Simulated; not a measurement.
# Stack of Ta2COF MXene under Zr2CCl2 MXene, shifted by a third of the diagonal in a perpendicular field, part 2 of 4

What dipole does a perpendicular field induce in the stack of Ta2COF MXene under Zr2CCl2 MXene, shifted by a third of the diagonal? A positive field points along +c.

Plane-wave DFT, PBE-D3(BJ), built-in PAW.

So far. Step 2 (Relaxing the slab): The lattice constant a goes from 3.258 to 3.250 Å.

## 3. Atoms held, field 0, start network

A sawtooth potential applies the field, turning back in the middle of the vacuum. With the dipole correction the typed value is the field outside the slab. The induced dipole is small, so the SCF threshold is tight.

The cell differs from the one that the last finished run ended in (c 58.601 → 31.998 Å).

Contents of input.yaml:

```yaml
crystal:
  lattice:
    - [3.2503903259, 0.0, 0.0]
    - [-1.625195163, 2.8149205945, 0.0]
    - [0.0, 0.0, 31.9979613944]
  atoms:
    - { symbol: F, position: [0.3333333333, 0.6666666667, 0.2812679186] }
    - { symbol: Ta, position: [0.6666666667, 0.3333333333, 0.3248780077] }
    - { symbol: C, position: [0.0, 0.0, 0.3579589896] }
    - { symbol: Ta, position: [0.3333333333, 0.6666666667, 0.395726267] }
    - { symbol: O, position: [0.6666666667, 0.3333333333, 0.4285896279] }
    - { symbol: Cl, position: [0.6666666667, 0.3333333333, 0.5250659723] }
    - { symbol: Zr, position: [0.0, 0.0, 0.5821497328] }
    - { symbol: C, position: [0.3333333333, 0.6666666667, 0.6216234283] }
    - { symbol: Zr, position: [0.6666666667, 0.3333333333, 0.6610305978] }
    - { symbol: Cl, position: [0.0, 0.0, 0.7187320814] }
kpoints:
  mp_grid: { grid: [18, 18, 1] }
  band_path:
    path: [[0, 0, 0], [0.5, 0, 0], [0.33333333, 0.33333333, 0], [0, 0, 0]]
    npoints: 16
hamiltonian:
  xc: pbe
  dispersion: d3bj
scf:
  occupations: { method: fermi_dirac, width: 0.02585 }
  convergence: { dr2_threshold: 1.0e-10 }
efield:
  axis: 3
  dipole_correction: true
  ramp_position: 0.97
  ramp_width: 0.06
  amplitude: 0
output:
  dos: { projected: true, e_range: [-6, 5] }
  bader: true
  write_potential: true
  write_density: true
  volumetric_format: npy
  elf: true
```

Started as:

```console
> dft run input.yaml --threads 4 --pin off --max-ram 12288MiB --backend cpu --events-out ev --progress --plain --runs-dir out
```

Numbers of over 12 decimals in the logs are rounded to 6 here.

The log of the run:

```text
[...]
Crystal: 10 atoms, lattice volume = 292.768 Å³
Basis set: ecut = 420 eV, 5879 PW (Γ)
Bands: 53, of which v1, the nominal top of the filled ones, is band 43 counted from 1 (42 counted from 0)
Symmetry: 6 space group operations
[...]
k-points: 37 of 324 (time reversal used)
[...]
SCF iter   1: F=—  HF=-32281.758600 eV  |F-HF|=—  |Δ(HF+E_count)|=         —  Δρ=6.53e-3  dr2=4.55e0  ethr=1.77e-3  p=0.029 e·Å  D=1.77e-2 V/Å  ΔV_dip=-0.57 eV  dr2_dipole=2.13e0  V_vac-E_F(+/−)=4.81/5.38 eV  ⟨swp⟩=8.0  Hψ=9067  notcnv=0  defer=11
efield: sawtooth ramp at fractional position 0.9700 (set: `efield.ramp_position`, or a place that a band, a saddle search or an elastic batch's reference lends), width 0.0600; the density the first Hamiltonian is built on has a dipole p = 0.029 e·Å; the dipole correction subtracts the counter field D = 1.77e-2 V/Å, which shifts the + side's vacuum level by -0.57 eV against the − side's; the planar-averaged density in the ramp window peaks in size at 1.7e-5 e/Å³
[...]
SCF iter   2: F=—  HF=-32281.676186 eV  |F-HF|=—  |Δ(HF+E_count)|=   8.24e-2  Δρ=4.84e-3  dr2=2.62e-1  ethr=1.77e-3  p=-0.011 e·Å  D=-6.74e-3 V/Å  ΔV_dip=0.22 eV  dr2_dipole=4.66e-2  V_vac-E_F(+/−)=4.04/3.82 eV  ⟨swp⟩=3.0  Hψ=2756  notcnv=0  defer=107
[...]
SCF iter  11: F=-32281.652512 eV  HF=-32281.652512 eV  |F-HF|=2.18e-11  |Δ(HF+E_count)|=  6.69e-10  Δρ=9.59e-8  dr2=3.39e-11  ethr=1.00e-12  p=-0.006 e·Å  D=-3.77e-3 V/Å  ΔV_dip=0.12 eV  dr2_dipole=6.40e-13  V_vac-E_F(+/−)=4.24/4.12 eV  ⟨swp⟩=13.2  Hψ=6646  notcnv=0
SCF 1 converged in 11 iterations: F = -32281.652512 eV  dr2 = 3.39e-11
[...]
NSCF: frozen V_eff on 49 k-points
efield: sawtooth ramp at fractional position 0.9700 (kept from the solve that this one continues, or follows in the run), width 0.0600; the density the first Hamiltonian is built on has a dipole p = -0.006 e·Å; the dipole correction subtracts the counter field D = -3.77e-3 V/Å, which shifts the + side's vacuum level by +0.12 eV against the − side's; the planar-averaged density in the ramp window peaks in size at 1.4e-6 e/Å³
[...]
SCF converged after 11 iterations
Free energy (F): -32281.652512 eV
[...]
Internal energy: -32281.647236 eV  (E = F + TS)
E sigma→0 (E₀):  -32281.649874 eV
Entropy (-TS):   -0.005276 eV (-0.528 meV/atom)
Fermi energy:    4.486286 eV
Dipole field:    D = -0.003773 V/Å  (p = -0.006105 e·Å, saw-weighted, corrected)
Work function:   Φ+ = 4.2420 eV   Φ− = 4.1213 eV
Levels:          The Fermi level and band energies are counted from a zero that moves with the ramp; work functions are not
[...]
--- Band table (eV; the first three rows and the last of 37) ---
  k-point 0: bands = [... 39 lower, 2.0975, 3.4286, 3.4286, 4.2440, 4.6453, 4.8421, 4.8421, 5.8806, ... 6 higher]
  k-point 1: bands = [... 39 lower, 2.0531, 3.3783, 3.4983, 4.2828, 4.6998, 4.7306, 4.9156, 5.8359, ... 6 higher]
  k-point 2: bands = [... 39 lower, 1.9481, 3.2476, 3.6973, 4.1853, 4.6390, 4.7672, 5.1280, 5.8639, ... 6 higher]
  k-point 36: bands = [... 39 lower, 1.2176, 4.2574, 4.3588, 4.9367, 5.0417, 5.8319, 5.9114, 6.5984, ... 6 higher]
--- Bader charges: 10 sites ---
  site symbol  charge [e]  shift [e]
     0      F     -0.7794     0.0011
     1     Ta      1.8004     0.0019
     2      C     -1.9834     0.0026
     3     Ta      2.1602     0.0016
     4      O     -1.2348     0.0002
     5     Cl     -0.6658     0.0004
     6     Zr      1.7521     0.0011
     7      C     -2.0997     0.0013
     8     Zr      1.7357     0.0010
     9     Cl     -0.6853     0.0004
  estimated error of the sums over rays = 7.1e-4 e
```

Elapsed: 50 s, on 4 threads of Arm Neoverse V2, shared host; peak memory 1.1 GiB; 3.3 min of CPU time.

This step gave:

```
energy at zero smearing        : -32281.6499 eV
work function, upper face      : 4.242 eV
work function, lower face      : 4.121 eV
dipole along the normal        : -0.006105 e·Å
step between the vacuum levels : 0.1207 eV
```

Running mean over a fixed 2.5 Å (it still follows the layers) of the planar mean; the ramp of the sawtooth is left out. Electron's electrostatic potential energy less the Fermi level against z:

| z (Å) | electron's electrostatic potential energy less the Fermi level (eV) |
| --- | --- |
| 3.5 | 4.12 |
| 4.0 | 4.12 |
| 4.5 | 4.12 |
| 5.0 | 4.12 |
| 5.5 | 4.12 |
| 6.0 | 4.12 |
| 6.5 | 4.10 |
| 7.0 | 4.01 |
| 7.5 | 3.20 |
| 8.0 | 1.29 |
| 8.5 | -0.992 |
| 9.0 | -4.55 |
| 9.5 | -8.69 |
| 10.0 | -11.3 |
| 10.5 | -12.4 |
| 11.0 | -13.2 |
| 11.5 | -13.8 |
| 12.0 | -13.3 |
| 12.5 | -12.6 |
| 13.0 | -11.0 |
| 13.5 | -8.17 |
| 14.0 | -3.99 |
| 14.5 | -0.222 |
| 15.0 | 1.86 |
| 15.5 | 1.17 |
| 16.0 | -1.20 |
| 16.5 | -3.10 |
| 17.0 | -5.80 |
| 17.5 | -9.41 |
| 18.0 | -10.9 |
| 18.5 | -10.8 |
| 19.0 | -11.5 |
| 19.5 | -11.7 |
| 20.0 | -11.6 |
| 20.5 | -11.7 |
| 21.0 | -11.2 |
| 21.5 | -10.7 |
| 22.0 | -10.6 |
| 22.5 | -7.98 |
| 23.0 | -4.54 |
| 23.5 | -2.55 |
| 24.0 | -0.481 |
| 24.5 | 2.14 |
| 25.0 | 3.78 |
| 25.5 | 4.16 |
| 26.0 | 4.23 |
| 26.5 | 4.24 |
| 27.0 | 4.24 |
| 27.5 | 4.24 |
| 28.0 | 4.24 |
| 28.5 | 4.24 |

The density of states has structure finer than the step of the table below, so its rows give means over 0.2 eV, whole bins alone (the curve runs from -6 to 1.99 eV). Peaks (eV: height): -5.92: 16.3, -5.72: 15.6, -5.48: 20.1, -5.34: 14.9, -4.24: 15.5, -3.77: 21.2, -3.27: 15.1.

Table of density of states by energy, zero at the Fermi level; means over each step:

| energy (eV) | density of states (states/eV a cell) |
| --- | --- |
| -5.8 | 9.72 |
| -5.6 | 11.4 |
| -5.4 | 13.0 |
| -5.2 | 4.66 |
| -5.0 | 5.90 |
| -4.8 | 6.39 |
| -4.6 | 6.06 |
| -4.4 | 5.46 |
| -4.2 | 11.6 |
| -4.0 | 8.15 |
| -3.8 | 11.4 |
| -3.6 | 7.28 |
| -3.4 | 6.04 |
| -3.2 | 6.92 |
| -3.0 | 2.24 |
| -2.8 | 2.71 |
| -2.6 | 1.45 |
| -2.4 | 0.453 |
| -2.2 | 0.459 |
| -2.0 | 0.638 |
| -1.8 | 2.12 |
| -1.6 | 2.84 |
| -1.4 | 2.90 |
| -1.2 | 3.44 |
| -1.0 | 2.31 |
| -0.8 | 2.91 |
| -0.6 | 1.61 |
| -0.4 | 2.45 |
| -0.2 | 1.85 |
| 0.0 | 1.97 |
| 0.2 | 3.55 |
| 0.4 | 3.11 |
| 0.6 | 2.53 |
| 0.8 | 2.31 |
| 1.0 | 2.16 |
| 1.2 | 2.56 |
| 1.4 | 3.41 |
| 1.6 | 4.10 |
| 1.8 | 7.94 |

Projected DOS per atom over height of the atomic layer and energy from the Fermi level. Layers: F Ta C Ta O Cl Zr C Zr Cl from below.

Values in states/eV, 22 rows by 10 columns, each cell a mean:
```
0.08 1.75 0.15 1.17 0.07 0.17 1.56 0.40 1.53 0.16
0.07 1.19 0.11 0.61 0.03 0.07 0.58 0.05 0.62 0.08
0.05 0.73 0.06 0.26 0.02 0.05 0.46 0.06 0.53 0.06
0.07 0.85 0.07 0.29 0.03 0.05 0.43 0.04 0.47 0.05
0.09 1.07 0.08 0.47 0.09 0.07 0.59 0.05 0.63 0.07
0.06 0.63 0.05 0.29 0.05 0.05 0.45 0.04 0.47 0.05
0.06 0.70 0.06 0.38 0.08 0.05 0.40 0.06 0.41 0.05
0.05 0.67 0.06 0.48 0.10 0.06 0.42 0.08 0.43 0.06
0.08 0.86 0.10 0.55 0.23 0.06 0.37 0.08 0.38 0.05
0.07 0.82 0.13 0.56 0.45 0.06 0.33 0.08 0.33 0.05
0.02 0.35 0.09 0.30 0.42 0.04 0.25 0.06 0.24 0.03
0.00 0.00 0.00 0.00 0.00 0.03 0.19 0.04 0.18 0.02
0.00 0.00 0.00 0.00 0.00 0.20 0.17 0.49 0.18 0.18
0.01 0.02 0.03 0.01 0.08 0.22 0.44 1.00 0.46 0.18
0.05 0.27 0.37 0.12 0.86 0.27 0.87 2.19 0.91 0.17
0.13 0.52 0.86 0.23 1.45 0.85 1.00 2.06 0.97 0.72
0.10 0.45 0.83 0.37 1.47 1.50 0.78 1.45 0.75 1.33
0.08 0.40 0.78 0.46 1.49 1.57 0.37 0.30 0.34 1.57
0.16 0.55 0.89 0.59 0.96 1.25 0.26 0.17 0.24 1.30
0.17 0.51 0.98 0.62 0.72 0.92 0.18 0.09 0.15 0.81
0.32 0.44 1.33 1.42 2.02 2.33 0.50 0.21 0.50 2.43
0.50 0.23 0.81 1.13 1.60 1.86 0.46 0.25 0.46 1.96
```
Columns: height of the atomic layer (Å) from 9 to 23.0 (not evenly spaced); rows upwards: energy from the Fermi level (eV) from -5.96 to 1.96.

The electronic bands at the labelled points (eV, zero at the Fermi level):

| point | band 39 | band 40 | band 41 | band 42 | band 43 | band 44 | band 45 | band 46 |
| --- | --- | --- | --- | --- | --- | --- | --- | --- |
| Γ | -2.39 | -2.39 | -1.06 | -1.06 | -0.24 | 0.16 | 0.36 | 0.36 |
| halfway | -3.32 | -2.70 | -1.64 | -1.39 | 0.15 | 0.36 | 0.91 | 1.66 |
| M | -3.21 | -2.59 | -2.46 | -1.80 | 1.77 | 1.78 | 1.86 | 2.06 |
| halfway | -3.46 | -3.24 | -1.35 | -1.06 | 0.77 | 1.31 | 1.96 | 2.04 |
| K | -3.83 | -3.27 | -0.23 | -0.13 | 0.45 | 0.56 | 1.35 | 1.43 |
| halfway | -3.30 | -3.09 | -1.07 | -0.82 | -0.67 | -0.01 | 1.21 | 1.53 |
| Γ | -2.39 | -2.39 | -1.06 | -1.06 | -0.24 | 0.16 | 0.36 | 0.36 |

ELF in the ca plane at fractional y = 0.333, with atoms of Ta and O and Cl and Zr within 0.2 Å of it. It is the smooth field of the valence electrons, not physical close to the nuclei.

Ten even steps from '0' (0.00) to '9' (0.88), each cell a mean:
```
34311478751048999841113432576313553200000000
32213888972069978973123215868721110000000000
42214865982179845874223227725830000000000000
33213788971069988962123325878721110000000000
34311367740048999731113432465214654210000000
65322112210013455212322575321147887521000000
75323210000000011013433677521268998631000000
65322123210013565312322564221147887521000000
```
Columns run along c (16.0 Å, from fractional 0.35 to 0.85 of the cell), rows up along a (3.3 Å). Atoms in or near the plane, at fractional coordinates: O at (0.43, 0.67), Cl at (0.53, 0.67), Zr at (0.66, 0.67).

Electrostatic potential energy in the ca plane at fractional y = 0.333, with atoms of Ta and O and Cl and Zr within 0.2 Å of it. With pseudopotentials it is smooth inside the atoms' cores, unlike the true potential.

Values in eV, 5 rows by 16 columns, each cell a mean:
```
  9   9   9   9   9   8  -1 -30 -11   2  -5  -1   9  -8 -16   1
  9   9   9   9   8   7  -7 -46 -24   4 -21 -20   8 -26 -37   3
  9   9   9   9   9   7  -2 -31 -12   2  -6  -1   9  -9 -17   1
  9   9   9   9   9   8   4  -1   1  -6  -5   7   9   7   4  -6
  9   9   9   9   9   8   5   0   1  -7  -5   7   9   7   4  -6
```
Columns run along c (16.0 Å, from fractional 0.09 to 0.59 of the cell; values clipped at the 3rd and 97th percentile), rows up along a (3.3 Å). Atoms in or near the plane, at fractional coordinates: Ta at (0.32, 0.67), O at (0.43, 0.67), Cl at (0.53, 0.67).

Valence density in the ca plane at fractional y = 0.333, with atoms of Ta and O and Cl and Zr within 0.2 Å of it. It is the smooth field of the valence electrons, not physical close to the nuclei.

Ten steps, logarithmic in the rise over the least value, from '0' (0.0 e/Å³) to '9' (6.8 e/Å³), each cell a mean:
```
00000000000000000001124676543334555310134565
00000000000000000000137888643235798521246666
00000000000000000000137888743235899631256556
00000000000000000000136888643235787521246666
00000000000000000001224666443334454310124555
00000000000000000012332334444444322100012333
00000000000000000012332233444555321000001122
00000000000000000012332334444444332100012333
```
Columns run along c (16.0 Å, from fractional 0.05 to 0.55 of the cell), rows up along a (3.3 Å). Atoms in or near the plane, at fractional coordinates: Ta at (0.32, 0.67), O at (0.43, 0.67), Cl at (0.53, 0.67).

The work function of the upper face is 4.24 eV.

## 4. Atoms held, field 0.05 V/Å

input.yaml, as its differences from that of step 3:

```diff
@@ -32,6 +32,4 @@
   ramp_width: 0.06
-  amplitude: 0
+  amplitude: 0.05
 output:
-  dos: { projected: true, e_range: [-6, 5] }
-  bader: true
   write_potential: true
@@ -39,2 +37 @@
   volumetric_format: npy
-  elf: true
```

The log of the run:

```text
[...]
Crystal: 10 atoms, lattice volume = 292.768 Å³
Basis set: ecut = 420 eV, 5879 PW (Γ)
Bands: 53, of which v1, the nominal top of the filled ones, is band 43 counted from 1 (42 counted from 0)
Symmetry: 6 space group operations
[...]
k-points: 37 of 324 (time reversal used)
[...]
k-point 0: bands = [... 39 lower, 2.1077, 3.4346, 3.4346, 4.2532, 4.6472, 4.8502, 4.8502, 5.8742, ... 6 higher]
  k-point 1: bands = [... 39 lower, 2.0632, 3.3839, 3.5042, 4.2920, 4.7034, 4.7385, 4.9237, 5.8286, ... 6 higher]
  k-point 2: bands = [... 39 lower, 1.9578, 3.2529, 3.7030, 4.1940, 4.6479, 4.7724, 5.1362, 5.8556, ... 6 higher]
  k-point 36: bands = [... 39 lower, 1.2254, 4.2617, 4.3638, 4.9416, 5.0514, 5.8421, 5.9189, 6.6065, ... 6 higher]
[key lines of the parts left out:]
SCF converged after 14 iterations
Free energy (F): -32281.653143 eV
Fermi energy:    4.493102 eV
Dipole field:    D = 0.019359 V/Å  (p = 0.031321 e·Å, saw-weighted, corrected)
```

The job ended after 36 s (4 threads; peak memory 1 GiB).

The dipole is 0.0313 e·Å, 0.0374 e·Å from its value without field.

## 5. Single point, field -0.05 V/Å

input.yaml, as its differences from that of step 4:

```diff
@@ -32,3 +32,3 @@
   ramp_width: 0.06
-  amplitude: 0.05
+  amplitude: -0.05
 output:
```

The log of the run:

```text
[...]
Crystal: 10 atoms, lattice volume = 292.768 Å³
Basis set: ecut = 420 eV, 5879 PW (Γ)
Bands: 53, of which v1, the nominal top of the filled ones, is band 43 counted from 1 (42 counted from 0)
Symmetry: 6 space group operations
[...]
k-points: 37 of 324 (time reversal used)
[...]
k-point 0: bands = [... 39 lower, 2.0872, 3.4225, 3.4225, 4.2347, 4.6432, 4.8338, 4.8338, 5.8865, ... 6 higher]
  k-point 1: bands = [... 39 lower, 2.0430, 3.3724, 3.4922, 4.2735, 4.6959, 4.7228, 4.9073, 5.8427, ... 6 higher]
  k-point 2: bands = [... 39 lower, 1.9384, 3.2422, 3.6913, 4.1765, 4.6300, 4.7618, 5.1198, 5.8716, ... 6 higher]
  k-point 36: bands = [... 39 lower, 1.2097, 4.2529, 4.3537, 4.9315, 5.0319, 5.8217, 5.9038, 6.5900, ... 6 higher]
[key lines of the parts left out:]
SCF converged after 14 iterations
Free energy (F): -32281.653753 eV
Fermi energy:    4.479340 eV
Dipole field:    D = -0.026914 V/Å  (p = -0.043545 e·Å, saw-weighted, corrected)
```

Run time: 36 s. Hardware: 4 threads; peak memory 1 GiB.

The dipole is -0.0435 e·Å, -0.0374 e·Å from its value without field.

## 6. Atoms held, field 0.1 V/Å

input.yaml, as its differences from that of step 5:

```diff
@@ -30,5 +30,5 @@
   dipole_correction: true
-  ramp_position: 0.97
-  ramp_width: 0.06
-  amplitude: -0.05
+  ramp_position: 0.96
+  ramp_width: 0.0941
+  amplitude: 0.1
 output:
```

The log of the run:

```text
[...]
Crystal: 10 atoms, lattice volume = 292.768 Å³
Basis set: ecut = 420 eV, 5879 PW (Γ)
Bands: 53, of which v1, the nominal top of the filled ones, is band 43 counted from 1 (42 counted from 0)
Symmetry: 6 space group operations
[...]
k-points: 37 of 324 (time reversal used)
[...]
k-point 0: bands = [... 39 lower, 2.1049, 3.4275, 3.4275, 4.2493, 4.6359, 4.8453, 4.8453, 5.8542, ... 6 higher]
  k-point 1: bands = [... 39 lower, 2.0602, 3.3765, 3.4970, 4.2882, 4.6937, 4.7334, 4.9189, 5.8078, ... 6 higher]
  k-point 2: bands = [... 39 lower, 1.9546, 3.2451, 3.6957, 4.1897, 4.6437, 4.7646, 5.1314, 5.8337, ... 6 higher]
  k-point 36: bands = [... 39 lower, 1.2201, 4.2528, 4.3556, 4.9335, 5.0480, 5.8392, 5.9133, 6.6015, ... 6 higher]
[key lines of the parts left out:]
SCF converged after 14 iterations
Free energy (F): -32281.655645 eV
Fermi energy:    4.486814 eV
Dipole field:    D = 0.042486 V/Å  (p = 0.068740 e·Å, saw-weighted, corrected)
```

Elapsed: 36 s, on 4 threads; peak memory 1 GiB; 2.3 min of CPU time.

The dipole is 0.0687 e·Å, 0.0748 e·Å from its value without field.

## 7. Single point, field 0.2 V/Å

input.yaml, as its differences from that of step 6:

```diff
@@ -32,3 +32,3 @@
   ramp_width: 0.0941
-  amplitude: 0.1
+  amplitude: 0.2
 output:
```

The log of the run:

```text
[...]
Crystal: 10 atoms, lattice volume = 292.768 Å³
Basis set: ecut = 420 eV, 5879 PW (Γ)
Bands: 53, of which v1, the nominal top of the filled ones, is band 43 counted from 1 (42 counted from 0)
Symmetry: 6 space group operations
[...]
k-points: 37 of 324 (time reversal used)
[...]
k-point 0: bands = [... 39 lower, 2.1130, 3.4266, 3.4266, 4.2553, 4.6262, 4.8491, 4.8491, 5.8261, ... 6 higher]
  k-point 1: bands = [... 39 lower, 2.0681, 3.3750, 3.4960, 4.2942, 4.6873, 4.7371, 4.9227, 5.7780, ... 6 higher]
  k-point 2: bands = [... 39 lower, 1.9617, 3.2427, 3.6943, 4.1946, 4.6489, 4.7623, 5.1353, 5.8019, ... 6 higher]
  k-point 36: bands = [... 39 lower, 1.2233, 4.2486, 4.3526, 4.9305, 5.0549, 5.8470, 5.9159, 6.6048, ... 6 higher]
[key lines of the parts left out:]
SCF converged after 14 iterations
Free energy (F): -32281.666260 eV
Fermi energy:    4.487673 eV
Dipole field:    D = 0.088727 V/Å  (p = 0.143554 e·Å, saw-weighted, corrected)
```

Elapsed: 37 s, on 4 threads; peak memory 1 GiB.

The dipole is 0.144 e·Å, 0.150 e·Å from its value without field.

## 8. Single point, field 0.3 V/Å

input.yaml, as its differences from that of step 7:

```diff
@@ -30,6 +30,8 @@
   dipole_correction: true
-  ramp_position: 0.96
-  ramp_width: 0.0941
-  amplitude: 0.2
+  ramp_position: 0.9578
+  ramp_width: 0.0986
+  amplitude: 0.3
 output:
+  dos: { projected: true, e_range: [-6, 5] }
+  bader: true
   write_potential: true
@@ -37 +39,2 @@
   volumetric_format: npy
+  elf: true
```

The log of the run:

```text
[...]
Crystal: 10 atoms, lattice volume = 292.768 Å³
Basis set: ecut = 420 eV, 5879 PW (Γ)
Bands: 53, of which v1, the nominal top of the filled ones, is band 43 counted from 1 (42 counted from 0)
Symmetry: 6 space group operations
[...]
k-points: 37 of 324 (time reversal used)
[...]
--- Bader charges: 10 sites ---
  site symbol  charge [e]  shift [e]
     0      F     -0.7860     0.0011
     1     Ta      1.7903     0.0019
     2      C     -1.9824     0.0026
     3     Ta      2.1608     0.0016
     4      O     -1.2347     0.0002
     5     Cl     -0.6660     0.0004
     6     Zr      1.7521     0.0011
     7      C     -2.1003     0.0013
     8     Zr      1.7421     0.0010
     9     Cl     -0.6759     0.0004
  estimated error of the sums over rays = 6.9e-4 e
[key lines of the parts left out:]
SCF converged after 14 iterations
Free energy (F): -32281.684356 eV
Fermi energy:    4.487752 eV
Dipole field:    D = 0.134951 V/Å  (p = 0.218342 e·Å, saw-weighted, corrected)
```

Elapsed: 55 s, on 4 threads; peak memory 1.1 GiB; 3.6 min of CPU time.

The dipole is 0.218 e·Å, 0.224 e·Å from its value without field.

(Part 2 of 4 ends here.)

[Logs are printed without paths, hosts, clocks, repeated set-up lines and the standing remarks that a program may print on its own settings, such as how far it seeks lower states.]

[Hosts, paths, dates, database ids (printed as entryN), source tags and the programs' standing remarks are cut or masked in the printed files.]

[Maps of the electrostatic potential energy from the program leave out the sawtooth potential of an applied field or a dipole correction, so their vacuum need not be flat; planar profiles and work functions include it.]

[The density of states shown here was stored with 400 of the rows of the run's finer table, so its peaks can read low, often by over a quarter, or be missed, and its means over a window can be off by a tenth or more.]
